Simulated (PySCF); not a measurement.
Gas-phase reaction: 2 NH2 + SiH3 ⇌ SiH2(NH2)2 + H

Energies from PySCF, thermal terms from the rigid-rotor harmonic-oscillator model, ideal gas at 1 bar. † marks an energy on the PBE0/def2-TZVP geometry and frequencies; other levels use their own. MP2 freezes the core. Open shells (unrestricted): NH2 (multiplicity 2), SiH3 (multiplicity 2), H (multiplicity 2); the rest are closed-shell singlets. B3LYP is the form with VWN-RPA correlation. SiH2(NH2)2: computed as isolated molecules; such fragments, hydroxides, amides, oligomers or adducts are transient or little studied in the gas. MP2 isn't extrapolated to the basis-set limit.

ωB97M-V/def2-TZVP† gives ΔH°(298 K) = -509 kJ.

Q: What do PBE0/def2-TZVP, MP2/def2-TZVPP†, B3LYP/def2-TZVP† give?

A: PBE0/def2-TZVP: -479 kJ; MP2/def2-TZVPP†: -539 kJ; B3LYP/def2-TZVP†: -454 kJ. For scale, ΔH°(298 K) is -509 kJ at this level, -500 kJ at ωB97X-V/def2-TZVP†, and runs from -627 to -317 kJ over the 20 levels computed.
